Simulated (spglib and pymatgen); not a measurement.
Space group Pbcm (No. 57); a = 13.1392 Å, b = 6.4112 Å, c = 12.5558 Å, α = β = γ = 90.00°

```json
[
 {"atom": "La", "site": "4d", "symmetry": "..m", "x": "0.3093", "y": "0.2244", "z": "0.2500"},
 {"atom": "La", "site": "4c", "symmetry": "2..", "x": "0.6982", "y": "0.2500", "z": "0.0000"},
 {"atom": "Sb", "site": "4d", "symmetry": "..m", "x": "0.2197", "y": "0.7373", "z": "0.2500"},
 {"atom": "Sb", "site": "4c", "symmetry": "2..", "x": "0.0254", "y": "0.7500", "z": "0.0000"},
 {"atom": "Sb", "site": "4d", "symmetry": "..m", "x": "0.0618", "y": "0.0798", "z": "0.2500"},
 {"atom": "Sb", "site": "4c", "symmetry": "2..", "x": "0.2322", "y": "0.2500", "z": "0.0000"},
 {"atom": "Sb", "site": "8e", "symmetry": "1", "x": "0.4972", "y": "0.4884", "z": "0.1212"},
 {"atom": "Pd", "site": "8e", "symmetry": "1", "x": "0.1001", "y": "0.4514", "z": "0.1336"}
]
```

Task: Expand the sites to the full conventional cell.

Result: 40 atoms, in fractional coordinates:

| atom | x | y | z |
|---|---|---|---|
| La | 0.3093 | 0.2244 | 0.2500 |
| La | 0.3093 | 0.2756 | 0.7500 |
| La | 0.6907 | 0.7244 | 0.2500 |
| La | 0.6907 | 0.7756 | 0.7500 |
| La | 0.3018 | 0.7500 | 0.0000 |
| La | 0.3018 | 0.7500 | 0.5000 |
| La | 0.6982 | 0.2500 | 0.0000 |
| La | 0.6982 | 0.2500 | 0.5000 |
| Sb | 0.2197 | 0.7373 | 0.2500 |
| Sb | 0.2197 | 0.7627 | 0.7500 |
| Sb | 0.7803 | 0.2373 | 0.2500 |
| Sb | 0.7803 | 0.2627 | 0.7500 |
| Sb | 0.0254 | 0.7500 | 0.0000 |
| Sb | 0.0254 | 0.7500 | 0.5000 |
| Sb | 0.9746 | 0.2500 | 0.0000 |
| Sb | 0.9746 | 0.2500 | 0.5000 |
| Sb | 0.0618 | 0.0798 | 0.2500 |
| Sb | 0.0618 | 0.4202 | 0.7500 |
| Sb | 0.9382 | 0.5798 | 0.2500 |
| Sb | 0.9382 | 0.9202 | 0.7500 |
| Sb | 0.2322 | 0.2500 | 0.0000 |
| Sb | 0.2322 | 0.2500 | 0.5000 |
| Sb | 0.7678 | 0.7500 | 0.0000 |
| Sb | 0.7678 | 0.7500 | 0.5000 |
| Sb | 0.4972 | 0.0116 | 0.6212 |
| Sb | 0.4972 | 0.0116 | 0.8788 |
| Sb | 0.4972 | 0.4884 | 0.1212 |
| Sb | 0.4972 | 0.4884 | 0.3788 |
| Sb | 0.5028 | 0.5116 | 0.6212 |
| Sb | 0.5028 | 0.5116 | 0.8788 |
| Sb | 0.5028 | 0.9884 | 0.1212 |
| Sb | 0.5028 | 0.9884 | 0.3788 |
| Pd | 0.1001 | 0.0486 | 0.6336 |
| Pd | 0.1001 | 0.0486 | 0.8664 |
| Pd | 0.1001 | 0.4514 | 0.1336 |
| Pd | 0.1001 | 0.4514 | 0.3664 |
| Pd | 0.8999 | 0.5486 | 0.6336 |
| Pd | 0.8999 | 0.5486 | 0.8664 |
| Pd | 0.8999 | 0.9514 | 0.1336 |
| Pd | 0.8999 | 0.9514 | 0.3664 |

Coordinates from mp-1211524 of the Materials Project (computed, not measured). Analysis: spglib and pymatgen, 0.01 Å.
